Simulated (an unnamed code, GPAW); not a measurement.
**A C8 chain between two Sn chains: relaxation, then transmission at several levels**

Wanted: T(E) of a C8 chain between two Sn chains at a relaxed geometry in two programs, beside the unrelaxed structure.

Calculated with GPAW 26.7.0 and the unnamed code; unnamed-code plane waves; relaxation of the junction with the lead ends held, in the first sound run; inputs show where later runs differ.

**1. The structure**

The cell holds 20 atoms: 12 Sn and 8 C. Its edges and angles: a = 9.000 Å, b = 9.000 Å, c = 43.114 Å, α = 90.0°, β = 90.0°, γ = 90.0°. Regions: left lead, 6 atoms (6 Sn); channel, 8 atoms (8 C); right lead, 6 atoms (6 Sn). Vacuum lies along a and b. The structure is stacked along c, and the current runs across the ab planes.

**2. Relaxation**

Transmission follows bond lengths closely, so the atoms between the held lead ends are relaxed first, from a slightly shaken start that lets symmetry break.

Contents of input.yaml:

```yaml
crystal:
  lattice:
    - [9.0, 0.0, 0.0]
    - [0.0, 9.0, 0.0]
    - [0.0, 0.0, 43.1138]
  atoms:
    - { symbol: Sn, position: [0.5, 0.5, 0.0318923407] }
    - { symbol: Sn, position: [0.5, 0.5, 0.0956770222] }
    - { symbol: Sn, position: [0.5, 0.5, 0.1594617037] }
    - { symbol: Sn, position: [0.5, 0.5, 0.2232463851] }
    - { symbol: Sn, position: [0.4988011051, 0.5040122503, 0.2880030534] }
    - { symbol: Sn, position: [0.5010574531, 0.5013804473, 0.3504751032] }
    - { symbol: C, position: [0.496952931, 0.4969987979, 0.3956261583] }
    - { symbol: C, position: [0.5030973494, 0.4998123603, 0.4249393088] }
    - { symbol: C, position: [0.4978667652, 0.4963739426, 0.4550942245] }
    - { symbol: C, position: [0.4971947694, 0.501997189, 0.4844725634] }
    - { symbol: C, position: [0.4984774279, 0.4992024053, 0.514547081] }
    - { symbol: C, position: [0.5041022748, 0.4959452819, 0.5440989069] }
    - { symbol: C, position: [0.5071232505, 0.4914960325, 0.5741709432] }
    - { symbol: C, position: [0.4975876467, 0.5003885055, 0.6024858331] }
    - { symbol: Sn, position: [0.4992157351, 0.4999052411, 0.6493029069] }
    - { symbol: Sn, position: [0.4920387557, 0.5021547854, 0.7140800868] }
    - { symbol: Sn, position: [0.5, 0.5, 0.7767536149] }
    - { symbol: Sn, position: [0.5, 0.5, 0.8405382963] }
    - { symbol: Sn, position: [0.5, 0.5, 0.9043229778] }
    - { symbol: Sn, position: [0.5, 0.5, 0.9681076593] }
kpoints:
  mp_grid: { grid: [1, 1, 2] }
hamiltonian:
  xc: pbe
scf:
  occupations: { method: fermi_dirac, width: 0.1 }
relax:
  f_tol: 0.03
  max_steps: 80
  constraints: [{ sites: [0, 1, 2, 3, 16, 17, 18, 19] }]
```

On the command line:

```bash
dft run input.yaml --threads 4 --pin off --max-ram 8192MiB --backend cpu --events-out ev --progress --plain --runs-dir out
```

Numbers of over 12 decimals in the logs are rounded to 6 here.

Output:

```text
Engine: dft, aarch64-unknown-linux-gnu
Pseudopotentials: kind: paw
Pseudopotential: Sn, paw, valence charge 14, recommended cutoff 420 eV (normal), Sn.paw
Pseudopotential: C, paw, valence charge 4, recommended cutoff 420 eV (normal), C.paw
Functional definition: PBE
  parameter kappa = 0.804
  parameter beta = 0.066725
  exchange = pbe_x(kappa = kappa, mu = beta*pi^2/3)
  correlation = pbe_c(beta = beta)
Crystal: 20 atoms, lattice volume = 3492.218 Å³
Basis set: ecut = 420 eV, 68157 PW (Γ), exchange–correlation on 128×128×600 points (8 copies of the dense FFT grid, shifted against one another)
Bands: 120, of which v1, the nominal top of the filled ones, is band 100 counted from 1 (99 counted from 0)
Symmetry: 1 space group operations
Space group: P1 (ITA 1), of the structure as read, at distance tolerance 1.5e-4 Å
k-points: 2
Non-local potential: Sn, projectors of the file, l = 0: 2, l = 1: 2, l = 2: 2, l = 3: 2
Non-local potential: C, projectors of the file, l = 0: 2, l = 1: 2, l = 2: 1
PAW form: soft (Blöchl's): semilocal exchange-correlation on the pseudo side does not see the compensation charge
PAW one-centre angular grid: Sn, 590 points (default); XC on 64 Gauss nodes
PAW one-centre angular grid: C, 110 points (default); XC on 64 Gauss nodes
Initial density: superposition of atomic densities (neutral atoms: chi_scale 0, normalization atom), corrected by the library's trained network
Initial wavefunctions: pseudopotential atomic-orbital guess
Functional: x = pbe(κ = 0.804, μ = 0.219515), c = pbe(β = 0.066725)
SCF iter   1: F=—  HF=-74272.022927 eV  |F-HF|=—  |Δ(HF+E_count)|=         —  Δρ=2.29e-3  dr2=4.58e-1  ethr=1.77e-3  ⟨swp⟩=6.5  Hψ=929  notcnv=0
preconditioner: auto → LDOS  [metal: Δε(μ)=0.181 eV  Ē_g=5.579 eV  σ=0.100 eV  W_gap=0.42  n_scr=306 (ndim 8)  ℏωp=5.2 eV  f_vac=0.735  D(μ)=13.78/eV (n_scr^D=38)  β→1.0]
SCF iter   2: F=—  HF=-74272.015759 eV  |F-HF|=—  |Δ(HF+E_count)|=   7.17e-3  Δρ=1.21e-3  dr2=1.27e-1  ethr=2.29e-4  ⟨swp⟩=3.0  Hψ=518  notcnv=0
SCF iter   3: F=—  HF=-74272.004391 eV  |F-HF|=—  |Δ(HF+E_count)|=   1.14e-2  Δρ=3.83e-4  dr2=1.24e-2  ethr=6.33e-5  ⟨swp⟩=2.0  Hψ=436  notcnv=0
SCF iter   4: F=—  HF=-74272.003788 eV  |F-HF|=—  |Δ(HF+E_count)|=   6.03e-4  Δρ=1.35e-4  dr2=2.12e-3  ethr=6.22e-6  ⟨swp⟩=2.0  Hψ=438  notcnv=0
SCF iter   5: F=—  HF=-74272.003758 eV  |F-HF|=—  |Δ(HF+E_count)|=   2.99e-5  Δρ=5.23e-5  dr2=2.61e-4  ethr=1.06e-6  ⟨swp⟩=3.0  Hψ=488  notcnv=0
SCF iter   6: F=—  HF=-74272.003776 eV  |F-HF|=—  |Δ(HF+E_count)|=   1.75e-5  Δρ=1.40e-5  dr2=2.38e-5  ethr=1.30e-7  ⟨swp⟩=2.0  Hψ=419  notcnv=0
SCF iter   7: F=-74272.003776 eV  HF=-74272.003776 eV  |F-HF|=2.62e-7  |Δ(HF+E_count)|=   6.29e-7  Δρ=4.14e-6  dr2=1.18e-6  ethr=1.12e-8  ⟨swp⟩=5.0  Hψ=766  notcnv=0
SCF 1 converged in 7 iterations: F = -74272.003776 eV  dr2 = 1.18e-6
  greatest PAW one-centre occupation: 0.992 electrons in one spin orbital (limit 2), on the Sn atom at site 14 (counted from 0), in its partial waves of l = 2
relax step   1: F+E_penalty+E_count = -74272.00377648 eV  Δ(F+E_penalty+E_count) = +0.000e0 eV  max|allowed force component| = 2.362e0 eV/Å  Δτ_max = 0.0000 Å  (7 SCF iters, dr2 threshold 2.25e-5 eV, accepted)
Initial density: handed on by an earlier stage of this run
Initial wavefunctions: those handed on with the density
iter 1 solved again at ethr=6.98e-5 eV; its pass at ethr=3.10e-3 eV (dr2=1.40e-1 eV) is discarded
SCF iter   1: F=—  HF=-74272.154508 eV  |F-HF|=—  |Δ(HF+E_count)|=         —  Δρ=1.44e-3  dr2=1.34e-1  ethr=6.98e-5  ⟨swp⟩=2.0  Hψ=692  notcnv=0
preconditioner: auto → LDOS  [metal: Δε(μ)=0.178 eV  Ē_g=5.596 eV  σ=0.100 eV  W_gap=0.42  n_scr=306 (ndim 8)  ℏωp=5.2 eV  f_vac=0.730  D(μ)=13.87/eV (n_scr^D=38)  β→1.0]
SCF iter   2: F=—  HF=-74272.136044 eV  |F-HF|=—  |Δ(HF+E_count)|=   1.85e-2  Δρ=8.42e-4  dr2=5.05e-2  ethr=6.69e-5  ⟨swp⟩=2.0  Hψ=322  notcnv=0
SCF iter   3: F=—  HF=-74272.128847 eV  |F-HF|=—  |Δ(HF+E_count)|=   7.20e-3  Δρ=1.59e-4  dr2=1.83e-3  ethr=2.52e-5  ⟨swp⟩=2.0  Hψ=316  notcnv=0
SCF iter   4: F=—  HF=-74272.128730 eV  |F-HF|=—  |Δ(HF+E_count)|=   1.17e-4  Δρ=4.93e-5  dr2=2.09e-4  ethr=9.15e-7  ⟨swp⟩=2.0  Hψ=324  notcnv=0
SCF iter   5: F=-74272.128725 eV  HF=-74272.128730 eV  |F-HF|=4.43e-6  |Δ(HF+E_count)|=   1.44e-7  Δρ=1.43e-5  dr2=1.57e-5  ethr=5.00e-8  ⟨swp⟩=3.0  Hψ=840  notcnv=0
SCF 2 converged in 5 iterations: F = -74272.128725 eV  dr2 = 1.57e-5
relax step   2: F+E_penalty+E_count = -74272.12872530 eV  Δ(F+E_penalty+E_count) = -1.249e-1 eV  max|allowed force component| = 7.198e-1 eV/Å  Δτ_max = 0.0508 Å  (5 SCF iters, dr2 threshold 1.00e-4 eV, accepted)
iter 1 solved again at ethr=1.40e-4 eV; its pass at ethr=3.10e-3 eV (dr2=2.79e-1 eV) is discarded
SCF iter   1: F=—  HF=-74272.288480 eV  |F-HF|=—  |Δ(HF+E_count)|=         —  Δρ=3.04e-3  dr2=2.83e-1  ethr=1.40e-4  ⟨swp⟩=2.0  Hψ=899  notcnv=0
preconditioner: auto → LDOS  [metal: Δε(μ)=0.136 eV  Ē_g=5.594 eV  σ=0.100 eV  W_gap=0.32  n_scr=306 (ndim 8)  ℏωp=5.2 eV  f_vac=0.729  D(μ)=14.93/eV (n_scr^D=40)  β→1.0]
SCF iter   2: F=—  HF=-74272.259205 eV  |F-HF|=—  |Δ(HF+E_count)|=   2.93e-2  Δρ=1.78e-3  dr2=1.55e-1  ethr=1.40e-4  ⟨swp⟩=2.0  Hψ=480  notcnv=0
SCF iter   3: F=—  HF=-74272.219923 eV  |F-HF|=—  |Δ(HF+E_count)|=   3.93e-2  Δρ=3.06e-4  dr2=4.72e-3  ethr=7.74e-5  ⟨swp⟩=2.0  Hψ=455  notcnv=0
SCF iter   4: F=—  HF=-74272.219568 eV  |F-HF|=—  |Δ(HF+E_count)|=   3.55e-4  Δρ=7.09e-5  dr2=2.36e-4  ethr=2.36e-6  ⟨swp⟩=2.0  Hψ=440  notcnv=0
SCF iter   5: F=-74272.219672 eV  HF=-74272.219660 eV  |F-HF|=1.15e-5  |Δ(HF+E_count)|=   9.25e-5  Δρ=2.22e-5  dr2=3.19e-5  ethr=1.62e-8  ⟨swp⟩=4.0  Hψ=985  notcnv=0
SCF 3 converged in 5 iterations: F = -74272.219672 eV  dr2 = 3.19e-5
  greatest PAW one-centre occupation: 0.992 electrons in one spin orbital (limit 2), on the Sn atom at site 5 (counted from 0), in its partial waves of l = 2
relax step   3: F+E_penalty+E_count = -74272.21967168 eV  Δ(F+E_penalty+E_count) = -9.095e-2 eV  max|allowed force component| = 5.704e-1 eV/Å  Δτ_max = 0.2000 Å  (5 SCF iters, dr2 threshold 3.24e-5 eV, accepted)
[... from here on, the SCF cycles and remarks between the steps are left out ...]
relax step   4: F+E_penalty+E_count = -74272.38132442 eV  Δ(F+E_penalty+E_count) = -1.617e-1 eV  max|allowed force component| = 5.990e-1 eV/Å  Δτ_max = 0.1925 Å  (6 SCF iters, dr2 threshold 3.02e-5 eV, accepted)
relax step   5: F+E_penalty+E_count = -74272.69257984 eV  Δ(F+E_penalty+E_count) = -3.113e-1 eV  max|allowed force component| = 6.052e-1 eV/Å  Δτ_max = 0.1949 Å  (5 SCF iters, dr2 threshold 1.00e-4 eV, accepted)
relax step   6: F+E_penalty+E_count = -74272.97402650 eV  Δ(F+E_penalty+E_count) = -2.814e-1 eV  max|allowed force component| = 6.079e-1 eV/Å  Δτ_max = 0.1947 Å  (6 SCF iters, dr2 threshold 1.00e-4 eV, accepted)
relax step   7: F+E_penalty+E_count = -74273.15831410 eV  Δ(F+E_penalty+E_count) = -1.843e-1 eV  max|allowed force component| = 2.029e-1 eV/Å  Δτ_max = 0.1949 Å  (6 SCF iters, dr2 threshold 1.00e-4 eV, accepted)
relax step   8: F+E_penalty+E_count = -74273.18788650 eV  Δ(F+E_penalty+E_count) = -2.957e-2 eV  max|allowed force component| = 7.511e-2 eV/Å  Δτ_max = 0.1943 Å  (7 SCF iters, dr2 threshold 4.59e-6 eV, accepted)
relax step   9: F+E_penalty+E_count = -74273.19197565 eV  Δ(F+E_penalty+E_count) = -4.089e-3 eV  max|allowed force component| = 1.162e-1 eV/Å  Δτ_max = 0.1150 Å  (9 SCF iters, accepted)
relax step  10: F+E_penalty+E_count = -74273.19462398 eV  Δ(F+E_penalty+E_count) = -2.648e-3 eV  max|allowed force component| = 9.265e-2 eV/Å  Δτ_max = 0.0515 Å  (6 SCF iters, dr2 threshold 1.85e-6 eV, accepted)
relax step  11: F+E_penalty+E_count = -74273.19518075 eV  Δ(F+E_penalty+E_count) = -5.568e-4 eV  max|allowed force component| = 6.591e-2 eV/Å  Δτ_max = 0.0416 Å  (5 SCF iters, dr2 threshold 5.46e-6 eV, accepted)
relax step  12: F+E_penalty+E_count = -74273.19576505 eV  Δ(F+E_penalty+E_count) = -5.843e-4 eV  max|allowed force component| = 5.326e-2 eV/Å  Δτ_max = 0.0693 Å  (7 SCF iters, dr2 threshold 2.20e-6 eV, accepted)
relax step  13: F+E_penalty+E_count = -74273.19599825 eV  Δ(F+E_penalty+E_count) = -2.332e-4 eV  max|allowed force component| = 2.534e-2 eV/Å  Δτ_max = 0.0824 Å  (7 SCF iters, dr2 threshold 1.44e-6 eV, accepted)
iter 1 solved again at ethr=7.99e-11 eV; its pass at ethr=3.10e-3 eV (dr2=1.60e-7 eV) is discarded
SCF iter   1: F=—  HF=-74273.195950 eV  |F-HF|=—  |Δ(HF+E_count)|=         —  Δρ=1.51e-6  dr2=1.60e-7  ethr=7.99e-11  ⟨swp⟩=3.0  Hψ=579  notcnv=0
preconditioner: auto → LDOS  [metal: Δε(μ)=0.136 eV  Ē_g=5.424 eV  σ=0.100 eV  W_gap=0.30  n_scr=306 (ndim 8)  ℏωp=5.2 eV  f_vac=0.724  D(μ)=15.40/eV (n_scr^D=40)  β→1.0]
SCF iter   2: F=-74273.195998 eV  HF=-74273.195998 eV  |F-HF|=1.14e-8  |Δ(HF+E_count)|=   4.78e-5  Δρ=1.04e-6  dr2=5.68e-8  ethr=5.00e-11  ⟨swp⟩=4.0  Hψ=979  notcnv=0
SCF 14 converged in 2 iterations: F = -74273.195998 eV  dr2 = 5.68e-8
relax step  14: F+E_penalty+E_count = -74273.19599828 eV  Δ(F+E_penalty+E_count) = -3.290e-8 eV  max|allowed force component| = 2.531e-2 eV/Å  Δτ_max = 0.0000 Å  (2 SCF iters, accepted)
SCF converged after 2 iterations
Free energy (F): -74273.195998 eV
Harris-Foulkes:  -74273.195998 eV  (|F-HF|=1.14e-8)
Internal energy: -74272.675050 eV  (E = F + TS)
E sigma→0 (E₀):  -74272.935524 eV
Entropy (-TS):   -0.520948 eV (-26.047 meV/atom)
Fermi energy:    -2.872251 eV
--- Per-component energies (eV) ---
  E_band       = -3562.268299
  E_kinetic    = 2914.854426
  E_local      = -39594.359706  (includes V_loc(G=0)·N_el)
  E_nonlocal   = -169.762998
  E_hartree    = 19579.059171
  E_xc         = -4945.226925
  E_vxc        = -1584.147058  (∫ρ·V_xc dr)
  E_paw        = -50410.755490  (= ΣΔE_a)
  E_vpaw       = -4286.969698  (= ΣTr[D̂ρ^β])
  E_aug_tail   = 0.000056  (compensation charges beyond the density's cutoff)
  E_ewald      = -1646.483585
  E_smearing   = -0.520948  (= −TS)
  E_closure    = 0.000000  (closes the sum)
  Σ components = -74273.195998   (vs F -74273.195998, Δ=0.00e0)
--- Forces (eV/Å), atoms counted from 1 ---
  atom   1  Sn    -0.01030105    -0.00089655    -0.07197294
  atom   2  Sn    -0.04353359    -0.00075814    -0.10454919
  atom   3  Sn     0.05980000    -0.00229471     0.13214255
  atom   4  Sn    -0.00613331     0.00131477     0.71896078
  atom   5  Sn     0.00509282     0.00273331     0.00249362
  atom   6  Sn    -0.02278357     0.00095754     0.01671935
  atom   7  C      0.02065387    -0.00290609    -0.02051331
  atom   8  C      0.00412967     0.00543159     0.01372073
  atom   9  C     -0.00895241    -0.01319730    -0.01953344
  atom  10  C      0.00670746     0.01763860     0.02465108
  atom  11  C     -0.01061782    -0.01203614    -0.02444142
  atom  12  C      0.00248711     0.00460201     0.01714269
  atom  13  C      0.00201280    -0.00618513    -0.01617019
  atom  14  C      0.01566957     0.00464061     0.02530782
  atom  15  Sn    -0.01846651     0.00280950    -0.01647533
  atom  16  Sn     0.00527553    -0.00379265     0.00125451
  atom  17  Sn    -0.00779587    -0.00118307    -0.72352126
  atom  18  Sn     0.05989918    -0.00319259    -0.13222634
  atom  19  Sn    -0.04320386     0.00439626     0.10707510
  atom  20  Sn    -0.00963253     0.00189664     0.06979414
  max |Σ_I F_I| component: 3.08e-4 eV/Å
--- Relaxed structure (14 steps of the walk, 14 accepted, 0 SCFs on fresh bases) ---
  F+E_penalty+E_count = -74273.19599828 eV   max|allowed force component| = 2.531e-2 eV/Å
  atoms:
    - { symbol: Sn, position: [0.5, 0.5, 0.0318923407] }
    - { symbol: Sn, position: [0.5, 0.5, 0.095677] }
    - { symbol: Sn, position: [0.5, 0.5, 0.159462] }
    - { symbol: Sn, position: [0.5, 0.5, 0.223246] }
    - { symbol: Sn, position: [0.434947, 0.497898, 0.287532] }
    - { symbol: Sn, position: [0.603979, 0.500851, 0.350583] }
    - { symbol: C, position: [0.498692, 0.500332, 0.395074] }
    - { symbol: C, position: [0.494563, 0.500453, 0.424316] }
    - { symbol: C, position: [0.489952, 0.500725, 0.455338] }
    - { symbol: C, position: [0.488321, 0.500471, 0.484462] }
    - { symbol: C, position: [0.488506, 0.500775, 0.515330] }
    - { symbol: C, position: [0.489868, 0.500521, 0.544454] }
    - { symbol: C, position: [0.494639, 0.500068, 0.575474] }
    - { symbol: C, position: [0.498859, 0.499410, 0.604713] }
    - { symbol: Sn, position: [0.603146, 0.488915, 0.649246] }
    - { symbol: Sn, position: [0.435681, 0.507348, 0.712411] }
    - { symbol: Sn, position: [0.5, 0.5, 0.7767536149] }
    - { symbol: Sn, position: [0.5, 0.5, 0.8405382963] }
    - { symbol: Sn, position: [0.5, 0.5, 0.904323] }
    - { symbol: Sn, position: [0.5, 0.5, 0.968108] }
```

The job ended after 3.2 min (4 threads of Arm Neoverse V1, shared host; peak memory 4.5 GiB; 12 min of CPU time).

Relaxation path:

```
step  energy less that of the first step (eV)  largest force component (eV/Å)
   1                                   0.0000                          2.3621
   2                                  -0.1249                          0.7198
   3                                  -0.2159                          0.5704
   4                                  -0.3775                          0.5990
   5                                  -0.6888                          0.6052
   6                                  -0.9702                          0.6079
   7                                  -1.1545                          0.2029
   8                                  -1.1841                          0.0751
   9                                  -1.1882                          0.1162
  10                                  -1.1908                          0.0927
  11                                  -1.1914                          0.0659
  12                                  -1.1920                          0.0533
  13                                  -1.1922                          0.0253
  14                                  -1.1922                          0.0253
```

The atoms that moved most (Å):

```
atom      dx      dy      dz  length
Sn15   0.935  -0.099  -0.002   0.941
 Sn6   0.926  -0.005   0.005   0.926
 Sn5  -0.575  -0.055  -0.020   0.578
Sn16  -0.507   0.047  -0.072   0.514
 C13  -0.112   0.077   0.056   0.147
 C12  -0.128   0.041   0.015   0.135
 C14   0.011  -0.009   0.096   0.097
 C11  -0.090   0.014   0.034   0.097
```

This step gave:

```
free energy         : -74273.1960 eV
smearing term TS    : 0.5209 eV
symmetry operations : 1
```

The relaxation lowered the energy of the cell by 1.19 eV.

(Continued in part 2 of 4.)

[Logs are printed without paths, hosts, clocks, repeated set-up lines and the standing remarks that a program may print on its own settings, such as how far it seeks lower states.]

[Hosts, paths, dates, database ids (printed as entryN), source tags and the programs' standing remarks are cut or masked in the printed files.]
